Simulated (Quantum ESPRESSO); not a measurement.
# P$_{2}$O$_{5}$: field gradients at the nuclei

```
CELL_PARAMETERS angstrom
      0.00000     8.15140     2.61922
      4.06412     0.00000     2.61922
      4.06412     8.15140     0.00000
ATOMIC_POSITIONS crystal
  P  0.55189 0.23901 0.59783
  P  0.23901 0.55189 0.61127
  P  0.63873 0.65217 0.01099
  P  0.65217 0.63873 0.69811
  O  0.85142 0.40970 0.25888
  O  0.40970 0.85142 0.48000
  O  0.77000 0.99112 0.84030
  O  0.99112 0.77000 0.39858
  O  0.50017 0.50017 0.99983
  O  0.25017 0.25017 0.74983
  O  0.48969 0.35213 0.78371
  O  0.35213 0.48969 0.37447
  O  0.87553 0.46629 0.89787
  O  0.46629 0.87553 0.76031
```
Geometry: a computed entry of the Materials Project; it was not checked against measured cells. It is P2O5 in Fdd2; whether this form has been observed was not checked. Stability against distortions was not tested. Forces on the atoms reach 1.08 eV/Å at this level.

Principal values are ordered |Vxx| ≤ |Vyy| ≤ |Vzz|, η = (Vxx − Vyy)/Vzz, and C_Q = eQVzz/h is given by its size. Cores are frozen. Against all-electron runs on small test molecules, this scheme's |Vzz| missed by −2 to +6 % on O. P had no test against all-electron runs.

Quadrupole moments taken as inputs (sizes, barn, from the tables of PySCF and pymatgen): ¹⁷O 0.0256.

Problem. What do the calculations give at each independent site (field gradients by a PBE PAW density (pw.x of a modified build of Quantum ESPRESSO, JTH datasets) with the all-electron reconstruction of Petrilli and co-workers, 22.5 Ha, k-mesh 5×5×5 through Γ)?

Solution. 
| site | site symmetry | Vzz (a.u.) | η_Q | ∣C_Q∣ (MHz) |
|---|---|---|---|---|
| P (atoms 1, 2, 3, 4) | 1 | -0.703 | 0.27 | – |
| O1 (atoms 5, 6, 7, 8) | 1 | 0.690 | 0.13 | 4.15 (¹⁷O) |
| O2 (atoms 9, 10) | 2 | 1.347 | 0.55 | 8.10 (¹⁷O) |
| O3 (atoms 11, 12, 13, 14) | 1 | 1.449 | 0.27 | 8.72 (¹⁷O) |
